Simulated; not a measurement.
## Rb2VCl6 (started from the K2PtCl6 type) (Fm-3m): how robust is the cRPA U?

What does U in Rb2VCl6 (started from the K2PtCl6 type) (Fm-3m) depend on besides the window?

Calculated with an electronic-structure code; constrained RPA on LDA, plane waves, PAW.

The structure was built from a prototype and need not be the compound's stable phase.

## (1) Set-up

It takes space group Fm-3m (No. 225, cubic). The conventional cell has a = 9.473 Å, b = 9.473 Å, c = 9.473 Å, α = 90.00°, β = 90.00°, γ = 90.00°. Nearest to Rb lie 12 Cl at 3.35 Å. Nearest to V lie 6 Cl at 2.28 Å. Cl has 1 V at 2.28 Å and 4 Rb at 3.35 Å nearest. Farther neighbours and most contacts between anions are not listed.

The structure was relaxed with LDA. The structure type comes from a generator and need not be one that this composition takes. The structure was generated from a model, not taken from a measurement. The runs that relaxed it are not among those shown. The program's search for lower electronic states was switched off, so nothing shows that the state found is the lowest. The default PAW set here is soft_2. Its files were made with PBE.

## (2) Base: V t2g, bands v1 to c2, 2×2×2 mesh, medium accuracy

Constrained RPA screens the interaction with every transition except those inside the target bands, which a later many-body model would treat itself.

The input, input.yaml:

```yaml
crystal:
  lattice:
    - [4.73661086, 0.0, 4.73661086]
    - [4.73661086, 4.73661086, 0.0]
    - [0.0, 4.73661086, 4.73661086]
  atoms:
    - { symbol: Rb, position: [0.25, 0.25, 0.25] }
    - { symbol: Rb, position: [0.75, 0.75, 0.75] }
    - { symbol: V, position: [0.0, 0.0, 0.0] }
    - { symbol: Cl, position: [0.2402791043, 0.2402791043, 0.7597208957] }
    - { symbol: Cl, position: [0.7597208957, 0.7597208957, 0.2402791043] }
    - { symbol: Cl, position: [0.2402791043, 0.7597208957, 0.2402791043] }
    - { symbol: Cl, position: [0.7597208957, 0.2402791043, 0.7597208957] }
    - { symbol: Cl, position: [0.7597208957, 0.2402791043, 0.2402791043] }
    - { symbol: Cl, position: [0.2402791043, 0.7597208957, 0.7597208957] }
kpoints:
  mp_grid: { grid: [4, 4, 4] }
hamiltonian:
  xc: lda
scf:
  occupations: { method: gaussian, width: 0.08 }
  n_extra_bands: 19
  max_iter: 150
  lower_state_search: "off"
output:
  crpa:
    kmesh: [2, 2, 2]
    target_bands: [v1, c2]
    projections: [{ species: V, l: d, shell: 3, orbitals: [dxz, dyz, dxy] }]
  local_orbitals:
    kmesh: [4, 4, 4]
    orbitals: [{ species: V, l: d, shell: 3, orbitals: [dxz, dyz, dxy] }]
    window: { bands: [v1, c2] }
    seedname: lo
```

Run with:

```
> dft run input.yaml --threads 4 --pin off --max-ram 14745MiB --backend cpu --events-out ev --progress --plain --runs-dir out
```

Numbers of over 12 decimals in the logs are rounded to 6 here.

Output:

```text
scf.n_extra_bands = 19 over 37 filled bands (N_el = 73.0): the run solves 56 bands
Engine: dft, aarch64-unknown-linux-gnu
Pseudopotentials: kind: paw
Pseudopotential: Rb, paw, valence charge 9, recommended cutoff 420 eV (normal), Rb.paw
Pseudopotential: V, paw, valence charge 13, recommended cutoff 420 eV (normal), V.paw
Pseudopotential: Cl, paw, valence charge 7, recommended cutoff 420 eV (normal), Cl.paw
Functional definition: SPW92
  exchange = slater_x
  correlation = pw_c
Crystal: 9 atoms, lattice volume = 212.536 Å³
Basis set: ecut = 420 eV, 4111 PW (Γ)
Bands: 56, of which v1, the nominal top of the filled ones, is band 37 counted from 1 (36 counted from 0)
Symmetry: 48 space group operations
Space group: Fm-3m (ITA 225), of the structure as read, at distance tolerance 6.0e-5 Å
k-points: 8 of 64
Non-local potential: Rb, projectors of the file, l = 0: 3, l = 1: 2, l = 2: 2
Non-local potential: V, projectors of the file, l = 0: 3, l = 1: 2, l = 2: 3, l = 3: 1
Non-local potential: Cl, projectors of the file, l = 0: 2, l = 1: 2, l = 2: 2
PAW form: soft (Blöchl's): semilocal exchange-correlation on the pseudo side does not see the compensation charge
PAW frozen core: Rb, regenerated for the run's functional, and the local potential with it (the file was generated under x = pbe(κ = 0.804, μ = 0.219515), c = pbe(β = 0.066725))
PAW frozen core: V, regenerated for the run's functional, and the local potential with it (the file was generated under x = pbe(κ = 0.804, μ = 0.219515), c = pbe(β = 0.066725))
PAW frozen core: Cl, regenerated for the run's functional, and the local potential with it (the file was generated under x = pbe(κ = 0.804, μ = 0.219515), c = pbe(β = 0.066725))
PAW one-centre angular grid: Rb, 110 points (default); XC on 64 Gauss nodes
PAW one-centre angular grid: V, 590 points (default); XC on 64 Gauss nodes
PAW one-centre angular grid: Cl, 110 points (default); XC on 64 Gauss nodes
Initial density: superposition of atomic densities (neutral atoms: chi_scale 0, normalization atom), corrected by the library's trained network
Initial wavefunctions: pseudopotential atomic-orbital guess
Functional: x = slater, c = lda
SCF iter   1: F=—  HF=-15480.515278 eV  |F-HF|=—  |Δ(HF+E_count)|=         —  Δρ=7.61e-3  dr2=1.55e-1  ethr=1.77e-3  ⟨swp⟩=7.1  Hψ=2074  notcnv=0  defer=44
preconditioner: auto → LDOS  [metal: Δε(μ)=0.010 eV  Ē_g=12.775 eV  σ=0.080 eV  W_gap=0.07  n_scr=50 (ndim 8)  ℏωp=19.9 eV  f_vac=0.015  D(μ)=11.16/eV (n_scr^D=112)  β→1.0]
SCF iter   2: F=—  HF=-15480.487629 eV  |F-HF|=—  |Δ(HF+E_count)|=   2.76e-2  Δρ=3.33e-3  dr2=2.40e-2  ethr=2.13e-4  ⟨swp⟩=2.1  Hψ=712  notcnv=0  defer=69
[...]
SCF iter   6: F=—  HF=-15480.484161 eV  |F-HF|=—  |Δ(HF+E_count)|=   1.75e-4  Δρ=1.29e-4  dr2=7.37e-5  ethr=1.19e-6  ⟨swp⟩=2.1  Hψ=659  notcnv=0  defer=69
SCF iter   7: F=—  HF=-15480.484148 eV  |F-HF|=—  |Δ(HF+E_count)|=   1.32e-5  Δρ=1.70e-5  dr2=6.88e-7  ethr=1.01e-7  ⟨swp⟩=2.0  Hψ=518  notcnv=0  defer=69
SCF iter   8: F=-15480.484148 eV  HF=-15480.484148 eV  |F-HF|=9.34e-9  |Δ(HF+E_count)|=   1.65e-7  Δρ=3.70e-6  dr2=2.74e-8  ethr=1.37e-10  ⟨swp⟩=14.0  Hψ=2117  notcnv=0
SCF 1 converged in 8 iterations: F = -15480.484148 eV  dr2 = 2.74e-8
[...]
NSCF: frozen V_eff on 11 k-points
NSCF: frozen V_eff on 3 k-points
[...]
cRPA screening: q 1/8
cRPA screening: q 2/8
cRPA screening: q 6/8 (q-point 4)
SCF converged after 8 iterations
Free energy (F): -15480.484148 eV
Harris-Foulkes:  -15480.484148 eV  (|F-HF|=9.34e-9)
Internal energy: -15480.447586 eV  (E = F + TS)
E sigma→0 (E₀):  -15480.465867 eV
Entropy (-TS):   -0.036563 eV (-4.063 meV/atom)
Fermi energy:    5.217267 eV
--- Per-component energies (eV) ---
  E_band       = -503.900334
  E_kinetic    = 1690.722750
  E_local      = -4317.070983  (includes V_loc(G=0)·N_el)
  E_nonlocal   = 492.502238
  E_hartree    = 1530.540920
  E_xc         = -1024.586622
  E_vxc        = -1168.438364  (∫ρ·V_xc dr)
  E_paw        = -9857.281554  (= ΣΔE_a)
  E_vpaw       = -262.706179  (= ΣTr[D̂ρ^β])
  E_aug_tail   = 0.000831  (compensation charges beyond the density's cutoff)
  E_ewald      = -3997.306785
  E_core_change = 2.031619  (= ΣΔE_core)
  E_smearing   = -0.036563  (= −TS)
  E_closure    = -0.000000  (closes the sum)
  Σ components = -15480.484148   (vs F -15480.484148, Δ=0.00e0)
--- Band table (eV; the first three rows and the last of 8) ---
  k-point 0: bands = [... 33 lower, 3.7031, 3.7031, 3.7031, 5.1589, 5.1589, 5.1589, 7.7661, 7.7661, ... 15 higher]
  k-point 1: bands = [... 33 lower, 3.4418, 3.4418, 3.5509, 5.2212, 5.2764, 5.2764, 7.6059, 7.6059, ... 15 higher]
  k-point 2: bands = [... 33 lower, 3.3171, 3.3383, 3.3383, 5.2546, 5.3592, 5.3592, 7.4791, 7.4791, ... 15 higher]
  k-point 7: bands = [... 33 lower, 2.9551, 3.2765, 3.2765, 5.3459, 5.3459, 5.5723, 7.0941, 7.5526, ... 15 higher]
--- cRPA (band scheme, projected local orbitals): target bands 37..39 (1-based), 3 Wannier function(s), 2×2×2 mesh, 78 bands' worth read of 83 solved, ecut_chi 136.0 eV, v(q+G=0) probe_charge, pair densities all_electron ---
  bands read: the sum over 78 bands ends inside a degenerate multiplet in 1 slot, whose members it reads at an even weight; the widest, k=0: bands 77 to 79 (counted from 1) at 2/3 each
  χ-basis size per q: N_G = 749..778
  window electrons = 1.0000, filled by tetrahedron_uncorrected; constrained ε̄⁻¹(q = 0, 0) head = 0.217004; min gauge Gram eig = 0.7496
  Kanamori averages over each shell's own Wannier functions (sites counted from 0, functions from 1):
    Site 2, 3D, 3 of 5 d orbitals (Wannier functions 1, 2, 3; wannier90's mr 2, 3, 5):
      screened: U = 3.4051 eV, U' = 2.6045 eV, J = 0.3690 eV
      screened, to within: U = 8.7e-3 eV, U' = 8.7e-3 eV, J = 7.6e-4 eV
      bare: V = 15.1340 eV, V' = 14.0384 eV, J = 0.5147 eV
  Hermiticity witness max|P − P†| over intra, direct and exchange elements: 1.42e-14 eV (screened), 8.58e-27 eV (bare)
  Reality witness max|Im| over intra, direct and exchange elements: 7.30e-17 eV (screened), 3.40e-16 eV (bare)
```

Wall time 21 s (4 threads of Arm Neoverse V1, shared host); peak memory 0.91 GiB; 79 s of CPU time.

Reading the cycles: dr2 is the Hartree energy of the density residual (eV), the measure of convergence; HF is the Harris–Foulkes estimate of the energy, which meets the free energy F at convergence.

Numbers from this step:

| Item | Value |
| --- | --- |
| U | 3.405 eV |
| U prime (inter-orbital) | 2.604 eV |
| J | 0.3690 eV |
| bare V | 15.13 eV |
| bare J | 0.5147 eV |
| stated bound on U | 0.008652 eV |
| U over bare V | 0.2250 |
| electrons in the window | 1.000 |
| head of the constrained inverse dielectric matrix | 0.2170 |
| least eigenvalue of the projection's overlap | 0.7496 |
| target functions | 3 |
| bands in the sums | 78 |
| r.m.s. miss of the model bands | 0.001390 eV |
| width of the target bands | 0.4985 eV |
| weight of the projected orbitals in the window | 0.7768 |

On the V t2g shell, screening brings the on-site interaction from 15.1 eV down to U = 3.41 eV.

## (3) Changed: 4×4×4 mesh

input.yaml: that of step 2 with these lines changed.

```diff
@@ -26,9 +26,4 @@
   crpa:
-    kmesh: [2, 2, 2]
+    kmesh: [4, 4, 4]
     target_bands: [v1, c2]
     projections: [{ species: V, l: d, shell: 3, orbitals: [dxz, dyz, dxy] }]
-  local_orbitals:
-    kmesh: [4, 4, 4]
-    orbitals: [{ species: V, l: d, shell: 3, orbitals: [dxz, dyz, dxy] }]
-    window: { bands: [v1, c2] }
-    seedname: lo
```

Output:

```text
[...]
Crystal: 9 atoms, lattice volume = 212.536 Å³
Basis set: ecut = 420 eV, 4111 PW (Γ)
Bands: 56, of which v1, the nominal top of the filled ones, is band 37 counted from 1 (36 counted from 0)
Symmetry: 48 space group operations
[...]
k-points: 8 of 64
[...]
SCF iter   1: F=—  HF=-15480.515278 eV  |F-HF|=—  |Δ(HF+E_count)|=         —  Δρ=7.61e-3  dr2=1.55e-1  ethr=1.77e-3  ⟨swp⟩=7.1  Hψ=2074  notcnv=0  defer=44
[...]
SCF iter   8: F=-15480.484148 eV  HF=-15480.484148 eV  |F-HF|=9.34e-9  |Δ(HF+E_count)|=   1.65e-7  Δρ=3.70e-6  dr2=2.74e-8  ethr=1.37e-10  ⟨swp⟩=14.0  Hψ=2117  notcnv=0
SCF 1 converged in 8 iterations: F = -15480.484148 eV  dr2 = 2.74e-8
[...]
NSCF: frozen V_eff on 8 k-points
[...]
cRPA screening: q 1/64
cRPA screening: q 2/64
cRPA screening: q 10/64 (q-point 3)
cRPA screening: q 14/64 (q-point 6)
cRPA screening: q 20/64 (q-point 7)
cRPA screening: q 44/64 (q-point 8)
cRPA screening: q 56/64 (q-point 11)
cRPA screening: q 59/64 (q-point 28)
SCF converged after 8 iterations
Free energy (F): -15480.484148 eV
[...]
Internal energy: -15480.447586 eV  (E = F + TS)
E sigma→0 (E₀):  -15480.465867 eV
Entropy (-TS):   -0.036563 eV (-4.063 meV/atom)
Fermi energy:    5.217267 eV
[...]
--- Band table (eV; the first three rows and the last of 8) ---
  k-point 0: bands = [... 33 lower, 3.7031, 3.7031, 3.7031, 5.1589, 5.1589, 5.1589, 7.7661, 7.7661, ... 15 higher]
  k-point 1: bands = [... 33 lower, 3.4418, 3.4418, 3.5509, 5.2212, 5.2764, 5.2764, 7.6059, 7.6059, ... 15 higher]
  k-point 2: bands = [... 33 lower, 3.3171, 3.3383, 3.3383, 5.2546, 5.3592, 5.3592, 7.4791, 7.4791, ... 15 higher]
  k-point 7: bands = [... 33 lower, 2.9551, 3.2765, 3.2765, 5.3459, 5.3459, 5.5723, 7.0941, 7.5526, ... 15 higher]
[...]
χ-basis size per q: N_G = 744..778
[...]
Site 2, 3D, 3 of 5 d orbitals (Wannier functions 1, 2, 3; wannier90's mr 2, 3, 5):
      screened: U = 3.3045 eV, U' = 2.5212 eV, J = 0.3609 eV
      screened, to within: U = 9.1e-3 eV, U' = 9.1e-3 eV, J = 7.5e-4 eV
      bare: V = 14.9007 eV, V' = 13.8175 eV, J = 0.5077 eV
[...]
```

It took 3.5 min on 4 threads; peak memory 1.3 GiB.

This step gave:

| Item | Value |
| --- | --- |
| U | 3.304 eV |
| U prime (inter-orbital) | 2.521 eV |
| J | 0.3609 eV |
| bare V | 14.90 eV |
| bare J | 0.5077 eV |
| stated bound on U | 0.009080 eV |
| U over bare V | 0.2218 |
| electrons in the window | 1.000 |
| head of the constrained inverse dielectric matrix | 0.2584 |
| least eigenvalue of the projection's overlap | 0.7496 |
| target functions | 3 |
| bands in the sums | 78 |
| width of the target bands | 0.4985 eV |
| weight of the projected orbitals in the window | 0.7768 |

On the V t2g shell, screening brings the on-site interaction from 14.9 eV down to U = 3.30 eV.

## (4) Changed: sums over states on smooth products

input.yaml: that of step 3 with these lines changed.

```diff
@@ -26,4 +26,8 @@
   crpa:
-    kmesh: [4, 4, 4]
+    kmesh: [2, 2, 2]
     target_bands: [v1, c2]
     projections: [{ species: V, l: d, shell: 3, orbitals: [dxz, dyz, dxy] }]
+    accuracy: sum_over_states
+    pair_densities: pseudo
+    n_empty_bands: 74
+    ecut_chi: 136
```

Output:

```text
[...]
Crystal: 9 atoms, lattice volume = 212.536 Å³
Basis set: ecut = 420 eV, 4111 PW (Γ)
Bands: 56, of which v1, the nominal top of the filled ones, is band 37 counted from 1 (36 counted from 0)
Symmetry: 48 space group operations
[...]
k-points: 8 of 64
[...]
χ-basis size per q: N_G = 749..778
[...]
U and J over all bands: no bound (output.crpa.accuracy: sum_over_states); those below are of the sums over the bands read on the sphere of ecut_chi alone
[...]
Site 2, 3D, 3 of 5 d orbitals (Wannier functions 1, 2, 3; wannier90's mr 2, 3, 5):
      screened: U = 3.6116 eV, U' = 2.6231 eV, J = 0.4577 eV
      bare: V = 15.1340 eV, V' = 14.0384 eV, J = 0.5147 eV
[...]
[key lines of the parts left out:]
SCF converged after 8 iterations
Free energy (F): -15480.484148 eV
Fermi energy:    5.217267 eV
```

It took 5.7 s on 4 threads; peak memory 0.62 GiB; 21 s of CPU time.

This variant gives U = 3.61 eV against 3.41 eV. It is a finite sum over empty states with no bound on its error and stays out of the table below.

## (5) Changed: smooth pair densities

input.yaml: that of step 4 with these lines changed.

```diff
@@ -29,5 +29,2 @@
     projections: [{ species: V, l: d, shell: 3, orbitals: [dxz, dyz, dxy] }]
-    accuracy: sum_over_states
     pair_densities: pseudo
-    n_empty_bands: 74
-    ecut_chi: 136
```

Output:

```text
[...]
Crystal: 9 atoms, lattice volume = 212.536 Å³
Basis set: ecut = 420 eV, 4111 PW (Γ)
Bands: 56, of which v1, the nominal top of the filled ones, is band 37 counted from 1 (36 counted from 0)
Symmetry: 48 space group operations
[...]
k-points: 8 of 64
[...]
χ-basis size per q: N_G = 749..778
[...]
Site 2, 3D, 3 of 5 d orbitals (Wannier functions 1, 2, 3; wannier90's mr 2, 3, 5):
      screened: U = 3.4233 eV, U' = 2.5984 eV, J = 0.3800 eV
      screened, to within: U = 1.3e-2 eV, U' = 1.3e-2 eV, J = 6.3e-4 eV
      screened, sum over states alone: U = 3.6771 eV, U' = 2.6812 eV, J = 0.4596 eV
      bare: V = 15.1340 eV, V' = 14.0384 eV, J = 0.5147 eV
[...]
[key lines of the parts left out:]
SCF converged after 8 iterations
Free energy (F): -15480.484148 eV
Fermi energy:    5.217267 eV
```

The job ended after 16 s (4 threads; peak memory 0.79 GiB).

This step gave:

```
U                                                 : 3.423 eV
U prime (inter-orbital)                           : 2.598 eV
J                                                 : 0.3800 eV
bare V                                            : 15.13 eV
bare J                                            : 0.5147 eV
stated bound on U                                 : 0.01224 eV
U over bare V                                     : 0.2262
electrons in the window                           : 1.000
head of the constrained inverse dielectric matrix : 0.2171
least eigenvalue of the projection's overlap      : 0.7496
target functions                                  : 3
bands in the sums                                 : 78
width of the target bands                         : 0.4985 eV
weight of the projected orbitals in the window    : 0.7768
```

On the V t2g shell, screening brings the on-site interaction from 15.1 eV down to U = 3.42 eV.

(Part 1 of 2 ends here.)

[Paths, hosts, dates, memory and timing lines, banners, echoed tables and standing remarks are left out of the program output.]

[Logs are printed without paths, hosts, clocks, repeated set-up lines and the standing remarks that a program may print on its own settings, such as how far it seeks lower states.]

[Runs of the session that timed out or met a known fault of the program may be left out.]

[Hosts, paths, dates, database ids (printed as entryN), source tags and the programs' standing remarks are cut or masked in the printed files.]
